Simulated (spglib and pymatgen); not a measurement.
Space group I4₁/amd, origin choice 1 (No. 141); a = b = 6.974 Å, c = 6.209 Å, α = β = γ = 90.00°

| atom | site | symmetry | x | y | z |
|---|---|---|---|---|---|
| Lu | 4a | -4m2 | 0.0000 | 0.0000 | 0.0000 |
| V | 4b | -4m2 | 0.0000 | 0.0000 | 0.5000 |
| O | 16h | .m. | 0.3118 | 0.0000 | 0.0726 |

Problem. Compute the powder pattern for Cu Kα radiation (λ = 1.54184 Å).

Solution. Simulated powder pattern, Cu Kα, λ = 1.54184 Å (kinematic, ideal powder, no thermal factors, no anomalous dispersion; the 30 strongest lines at most, above 1 %, up to 2θ = 90°):

| 2θ (°) | d (Å) | I/Imax (%) | hkl |
|---|---|---|---|
| 19.14 | 4.637 | 50 | (101) |
| 25.54 | 3.487 | 100 | (200) |
| 32.12 | 2.787 | 19 | (211) |
| 34.13 | 2.627 | 76 | (112) |
| 36.44 | 2.466 | 23 | (220) |
| 41.48 | 2.177 | 16 | (301) |
| 45.73 | 1.984 | 11 | (103) |
| 49.35 | 1.847 | 15 | (321) |
| 50.78 | 1.798 | 62 | (312) |
| 52.48 | 1.744 | 16 | (400) |
| 53.11 | 1.724 | 6.6 | (213) |
| 56.38 | 1.632 | 5.7 | (411) |
| 59.25 | 1.560 | 15 | (420) |
| 59.56 | 1.552 | 3.9 | (004) |
| 59.83 | 1.546 | 3.6 | (303) |
| 64.10 | 1.453 | 18 | (332) |
| 65.87 | 1.418 | 13 | (204) |
| 66.12 | 1.413 | 2.3 | (323) |
| 69.01 | 1.361 | 7.5 | (431)+(501) |
| 71.87 | 1.314 | 11 | (224) |
| 72.12 | 1.310 | 4.0 | (413) |
| 76.04 | 1.252 | 14 | (512) |
| 77.41 | 1.233 | 4.1 | (440) |
| 83.09 | 1.162 | 4.6 | (600) |
| 83.36 | 1.159 | 6.4 | (404) |
| 83.59 | 1.157 | 4.1 | (503)+(433) |
| 83.86 | 1.154 | 3.3 | (215) |
| 87.37 | 1.116 | 12 | (532) |
| 88.71 | 1.103 | 5.9 | (620) |
| 88.97 | 1.100 | 12 | (424) |

Coordinates from mp-18993 of the Materials Project (computed, not measured). Worked out with spglib and pymatgen to 0.01 Å.
